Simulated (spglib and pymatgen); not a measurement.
Simulated powder pattern, Cu Kα, λ = 1.54184 Å (kinematic, ideal powder, no thermal factors, no anomalous dispersion; the 14 strongest lines at most, above 1 %, up to 2θ = 90°):

```csv
2θ (°),I/Imax (%)
19.11,13
31.45,30
37.06,100
38.77,11
45.07,19
55.99,9.7
59.72,36
65.64,42
69.06,1.5
74.60,3.5
77.85,9.9
78.92,5.7
83.19,2.7
86.35,1.0
```

Task: Which structure gives this pattern?
(A) SnO, P4/nmm, origin choice 1 (No. 129), a = b = 3.8137 Å, c = 4.8869 Å, α = β = γ = 90.00°
(B) FeCo, Pm-3m (No. 221), a = b = c = 2.8390 Å, α = β = γ = 90.00°
(C) Co3O4, Fd-3m, origin choice 1 (No. 227), a = b = c = 8.0459 Å, α = β = γ = 90.00°
(D) CoO, P6₃mc (No. 186), a = b = 3.1976 Å, c = 5.2287 Å, α = β = 90.00°, γ = 120.00°

Result: C, Co3O4, Fd-3m, origin choice 1 (No. 227), a = b = c = 8.0459 Å, α = β = γ = 90.00°

Other candidates: SnO, DFT-relaxed, Materials Project mp-2097; FeCo, DFT-relaxed, Materials Project mp-2090; CoO, DFT-relaxed, Materials Project mp-19128.

The structure is the DFT-relaxed one (GGA, GGA+U or r2SCAN) of Materials Project entry mp-18748. (spglib and pymatgen; tolerance 0.01 Å.)
